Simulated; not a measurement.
# Convergence test for Cs2CaBr4 (P1, 7 atoms in the cell)

```
Cs2CaBr4
1.0
   -2.83946     2.83946     9.06075
    2.83946    -2.83946     9.06075
    2.83946     2.83946    -9.06075
Cs Ca Br
2 1 4
Cartesian
 -0.00484   0.01111   6.47128
  0.03549   0.02764  11.61855
  0.02855   0.01772  -0.00435
 -0.00753  -0.00676   2.90597
  0.00306  -0.00829  15.22084
 -0.00923   2.82114   0.00667
  2.79397  -0.02310   0.02404
```

Computed with PBE0, default PAW files made with PBE (plane waves).

The starting cell comes from a database of computed structures (which also holds hypothetical and non-ambient phases and stackings), without a prior relaxation at this level. Its atoms were displaced at random from the sites of space group no. 139. The program's pressure includes its estimate of the finite-basis (Pulay) stress.

Held fixed: basis.ecutwfc = 420 eV; hamiltonian.xc = pbe0; hamiltonian.pseudopotentials = {kind: paw} (the program's default PAW files); scf.occupations.method = fermi_dirac; scf.occupations.width = 0.05 eV.

ΔF is the free energy per atom less that of the last row (2 2 3).

The series runs over kpoints.mp_grid.grid = 1 1 1; 1 1 2; 2 2 2; 2 2 3.

Task: From which setting on does the pressure stay within 1 GPa of the last one?

Result: From kpoints.mp_grid.grid = 2 2 2 on; the one before it is off by 1.1 GPa. Only the last setting checks this, so the series should go further.

Task: From which setting on does the gap on the mesh stay within 0.05 eV of the last one?

Result: From kpoints.mp_grid.grid = 1 1 2 on; the one before it is off by 0.12 eV.

```tsv
kpoints.mp_grid.grid	ΔF (meV/atom)	pressure (GPa)	largest force (eV/Å)	gap on the mesh (eV)	k-points	iterations
1 1 1	337.1	2.89	0.380	6.349	1	15
1 1 2	105.8	1.28	0.344	6.205	2	16
2 2 2	5.2	0.26	0.374	6.224	8	14
2 2 3	0.00	0.20	0.377	6.225	8	14
```

Gaps are taken between levels on the mesh.

Keys are those of the program.
